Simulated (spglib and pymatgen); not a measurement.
Space group R-3, hexagonal axes (No. 148); a = b = 10.3409 Å, c = 9.5761 Å, α = β = 90.00°, γ = 120.00°

```csv
atom,site,symmetry,x,y,z
Ce,18f,1,0.2866,0.4119,0.0130
Ce,3a,-3.,0.0000,0.0000,0.0000
O,18f,1,0.2130,0.1753,0.1066
O,18f,1,0.0351,0.2203,0.3975
```

Q: Which tensor components does the point group allow?

A: 
```
Quantity                                                                                                              Value
------------------------  -------------------------------------------------------------------------------------------------
Point group                                                                                                              -3
Centre of inversion                                                                                                     yes
Chiral (Sohncke) group                                                                                                   no
Spontaneous polarisation                                                                                          forbidden
Dielectric tensor                                                                     2 independent; non-zero ε11, ε22, ε33
Piezoelectric tensor                                                                                               all zero
Elastic tensor            7 independent; non-zero C11, C12, C13, C14, C15, C22, C23, C24, C25, C33, C44, C46, C55, C56, C66
```

(Cartesian frame: a along x, b in the xy plane; Voigt indices.)

Structure: Materials Project mp-2629, relaxed with DFT. Analysis: spglib and pymatgen, 0.01 Å.
